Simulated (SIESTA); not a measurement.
**Input and output of a self-consistent single point for Li2S (P1, 3 atoms in the cell) (SIESTA)**

Computed with GGA PBE, numerical atomic orbitals TZP, PseudoDojo PBE standard norm-conserving potentials (rewritten from UPF to PSML) (SIESTA).

Input as run:

```
# files in the folder: Li.psml S.psml (PseudoDojo PBE standard)
SystemName  Li2S
SystemLabel siesta

NumberOfAtoms                3
NumberOfSpecies              2
%block ChemicalSpeciesLabel
  1 3 Li
  2 16 S
%endblock ChemicalSpeciesLabel
LatticeConstant              1.0 Ang
%block LatticeVectors
     0.000000000    2.860000000    2.860000000
     2.860000000    0.000000000    2.860000000
     2.860000000    2.860000000    0.000000000
%endblock LatticeVectors
AtomicCoordinatesFormat      Bohr
%block AtomicCoordinatesAndAtomicSpecies
     2.565701266    2.747404480    2.517275900  1
     8.042923603    7.892259103    8.058267310  1
     0.200608563    0.169569849    0.233690222  2
%endblock AtomicCoordinatesAndAtomicSpecies

XC.functional                GGA
XC.authors                   PBE
PAO.BasisSize                TZP
PAO.EnergyShift              0.01 Ry
PAO.Polarization.NonPerturbative true
MeshCutoff                   300 Ry
%block kgrid.MonkhorstPack
    5   0   0  0.0
    0   5   0  0.0
    0   0   5  0.0
%endblock kgrid.MonkhorstPack
OccupationFunction           FD
ElectronicTemperature        20.0 meV

MaxSCFIterations             150
SCF.Mixer.Method             Broyden
SCF.Mixer.Weight             0.1
SCF.Mixer.History            6
SCF.DM.Tolerance             1.0E-05
Diag.ParallelOverK           true
WriteForces                  true
```

Log, with long lists cut:

```
reinit: Reading from file input.fdf

reinit: System Name: Li2S
reinit: System Label: siesta

coor:   Atomic-coordinates input format  =     Cartesian coordinates
coor:                                            (in Bohr units)

siesta: Atomic coordinates (Bohr) and species
siesta:      2.56570   2.74740   2.51728  1        1
siesta:      8.04292   7.89226   8.05827  1        2
siesta:      0.20061   0.16957   0.23369  2        3

siesta: System type = bulk

initatomlists: Number of atoms, orbitals, and projectors:      3    31    34

siesta: ******************** Simulation parameters ****************************
redata: Spin configuration                          = none
redata: Time-Reversal Symmetry                      = T
redata: Number of Atomic Species                    =        2
redata: Mesh Cutoff                                 =   300.0000 Ry
redata: Net charge of the system                    =     0.0000 |e|
redata: Min. number of SCF Iter                     =        0
redata: Max. number of SCF Iter                     =      150
redata: SCF convergence failure will abort job
redata: SCF mix quantity                            = Hamiltonian
redata: Mix DM or H after convergence               =   F
redata: Recompute H after scf cycle                 =   F
redata: Mix DM in first SCF step                    =   T
redata: No kicks to SCF
redata: DM Mixing Weight for Kicks                  =     0.5000
redata: Require Harris convergence for SCF          =   F
redata: Harris energy tolerance for SCF             =     0.000100 eV
redata: Require DM convergence for SCF              =   T
redata: DM tolerance for SCF                        =     0.000010
redata: Require EDM convergence for SCF             =   F
redata: EDM tolerance for SCF                       =     0.001000 eV
redata: Require H convergence for SCF               =   T
redata: Hamiltonian tolerance for SCF               =     0.001000 eV
redata: Require (free) Energy convergence for SCF   =   F
redata: (free) Energy tolerance for SCF             =     0.000100 eV
redata: Using DFT-D3 dispersion                     =   F
redata: Using Saved Data (generic)                  =   F
redata: Method of Calculation                       = Diagonalization
redata: Electronic Temperature                      =   232.0904 K
redata: Number of TDED substeps                     =        3
redata: Dynamics option                             = Single-point calculation
redata: Save all siesta data in one NC              =   F
redata: ***********************************************************************

%block SCF.Mixers
  Broyden
%endblock SCF.Mixers

%block SCF.Mixer.Broyden
  # Mixing method
  method broyden

  # Mixing options
  weight 0.1000
  weight.linear 0.1000
  weight.prime 0.1000
  history 6
%endblock SCF.Mixer.Broyden

DM_history_depth set to one: no extrapolation allowed by default for geometry relaxation
Size of DM history Fstack: 1
Total number of electrons:    12.000000
Total ionic charge:    12.000000

* ProcessorY, Blocksize:    1  32

* Orbital distribution balance (max,min):    31    31

 Kpoints in:           75 . Kpoints trimmed:           63

siesta: k-grid: Number of k-points = 63
siesta: k-points from Monkhorst-Pack grid
siesta: k-cutoff (effective) =    10.112 Ang
siesta: k-point supercell and displacements
siesta: k-grid:     5     0     0      0.000
siesta: k-grid:     0     5     0      0.000
siesta: k-grid:     0     0     5      0.000

diag: Algorithm                                     = D&C
diag: Parallel over k                               =   F
diag: Use parallel 2D distribution                  =   F
diag: Parallel block-size                           = 32
diag: Parallel distribution                         =     1 x     1
diag: Used triangular part                          = Lower
diag: Absolute tolerance                            =  0.100E-15
diag: Orthogonalization factor                      =  0.100E-05
diag: Memory factor                                 =  1.0000

superc: Internal auxiliary supercell:     7 x     7 x     7  =     343
superc: Number of atoms, orbitals, and projectors:   1029  10633  11662

                        Single-point calculation

superc: Internal auxiliary supercell:     7 x     7 x     7  =     343
superc: Number of atoms, orbitals, and projectors:   1029  10633  11662

outcell: Unit cell vectors (Ang):
        0.000000    2.860000    2.860000
        2.860000    0.000000    2.860000
        2.860000    2.860000    0.000000

outcell: Cell vector modules (Ang)   :    4.044651    4.044651    4.044651
outcell: Cell angles (23,13,12) (deg):     60.0000     60.0000     60.0000
outcell: Cell volume (Ang**3)        :     46.7873
new_DM -- step:     1
Initializing Density Matrix...

Attempting to read DM from file... Failed...
DM filled with atomic data:

InitMesh: MESH = 36 x 36 x 36 = 46656
InitMesh: Mesh cutoff (required, used) =   300.000   328.425 Ry

stepf: Fermi-Dirac step function

        iscf     Eharris(eV)        E_KS(eV)     FreeEng(eV)     dDmax    Ef(eV) dHmax(eV)
   scf:    1     -691.357956     -694.821051     -694.821051  1.041816 -6.440303  0.886469
   scf:    2     -694.847424     -694.834626     -694.834626  0.006523 -6.474677  0.712609
   scf:    3     -694.867938     -694.858317     -694.858317  0.029277 -6.630339  0.084082
   scf:    4     -694.859105     -694.858722     -694.858722  0.005392 -6.650713  0.051879
   scf:    5     -694.859241     -694.859011     -694.859011  0.010824 -6.689817  0.011911
   scf:    6     -694.859074     -694.859047     -694.859047  0.001131 -6.687443  0.010232
   [... 5 lines left out ...]
   scf:   12     -694.859051     -694.859051     -694.859051  0.000035 -6.681222  0.002677
   scf:   13     -694.859051     -694.859051     -694.859051  0.000027 -6.680697  0.001959
   scf:   14     -694.859051     -694.859051     -694.859051  0.000019 -6.680335  0.001463
   scf:   15     -694.859051     -694.859051     -694.859051  0.000013 -6.680094  0.001133
   scf:   16     -694.859051     -694.859051     -694.859051  0.000009 -6.679934  0.000913

SCF Convergence by DM+H criterion
max |DM_out - DM_in|         :     0.0000092030
max |H_out - H_in|      (eV) :     0.0009130449
SCF cycle converged after 16 iterations

Using DM_out to compute the final energy and forces

siesta: E_KS(eV) =             -694.8591

siesta: E_KS - E_eggbox =      -694.8591

siesta: Atomic forces (eV/Ang):
     1    0.548922    0.313221    0.632779
     2    0.078941    0.428886    0.079319
     3   -0.628366   -0.742822   -0.713177
   Tot   -0.000503   -0.000715   -0.001080
   Max    0.742822
   Res    0.521914    sqrt( Sum f_i^2 / 3N )
   Max    0.742822    constrained

Stress tensor Voigt[x,y,z,yz,xz,xy] (kbar):      -14.20      -18.17      -12.80      -14.49       -7.56      -14.48
(Free)E + p*V (eV/cell)     -694.4194
Target enthalpy (eV/cell)     -694.8591

siesta: Program's energy decomposition (eV):
siesta: Ebs     =      -306.172427
siesta: Eions   =       899.364791
siesta: Ena     =       198.783550
siesta: Ekin    =       391.324249
siesta: Enl     =      -209.784541
siesta: Eso     =         0.000000
siesta: Edftu   =         0.000000
siesta: DEna    =         3.308286
siesta: DUscf   =         0.193630
siesta: DUext   =         0.000000
siesta: Ex      =      -166.764892
siesta: Ec      =       -12.554542
siesta: Exc     =      -179.319433
siesta: Eharris =      -694.859051
siesta: Etot    =      -694.859051
siesta: FreeEng =      -694.859051

siesta: Atomic forces (eV/Ang):
siesta:      1    0.548922    0.313221    0.632779
siesta:      2    0.078941    0.428886    0.079319
siesta:      3   -0.628366   -0.742822   -0.713177
siesta: ----------------------------------------
siesta:    Tot   -0.000503   -0.000715   -0.001080

siesta: Stress tensor (static) (eV/Ang**3):
siesta:    -0.008863   -0.009037   -0.004718
siesta:    -0.009037   -0.011338   -0.009042
siesta:    -0.004718   -0.009042   -0.007992

siesta: Cell volume =         46.787312 Ang**3

siesta: Pressure (static):
siesta:                Solid            Molecule  Units
siesta:           0.00010235         -0.00023067  Ry/Bohr**3
siesta:           0.00939750         -0.02117929  eV/Ang**3
siesta:          15.05646176        -33.93296130  kBar
```

The run converged in 16 iterations.

The starting cell has typed, rounded lattice constants, without a prior relaxation at this level. Its atoms were displaced at random from the sites of space group no. 225. Values carry the incompleteness of an atom-centred basis. Forces in this geometry exceed 1 eV/Å.

Cost on one core of a shared machine: roughly 30 s.
